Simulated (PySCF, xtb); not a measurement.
BHN, SMILES [B]=N (connectivity only; charge and spin as stated), charge +1, multiplicity 1.

The structure is a stationary point at r2SCAN-D4/def2-TZVPD. The multiplicity is an assumed one; other spin states were not compared. The isomer is the one that the SMILES or the coordinates give; other isomers of the formula were not compared.

Method: IEF-PCM-B3LYP/def2-TZVPD in PySCF.

The values are the electrostatic part of the solvation free energy, E(continuum) − E(gas) at the gas-phase geometry, in a cavity of scaled van der Waals radii (PySCF's table); cavitation and dispersion terms are not included. In vacuum the orbital gap is 2.12 eV.

```tsv
solvent	ε	ΔG(elec) (kcal/mol)	gap (eV)
water	78.36	-70.5	2.41
cyclohexanone	15.62	-66.8	2.39
tetrahydrofuran	7.43	?	?
```

Problem. Some entries are withheld; supply them. (The exact figures need the calculation; the answer reports its results.)

Solution. 
- tetrahydrofuran, ΔG(elec) (kcal/mol): -61.7
- tetrahydrofuran, gap (eV): 2.36

For comparison, GFN2-xTB/ALPB(water) (xtb, at the GFN2-xTB geometry, all terms of that model) gives -74.2 kcal/mol.
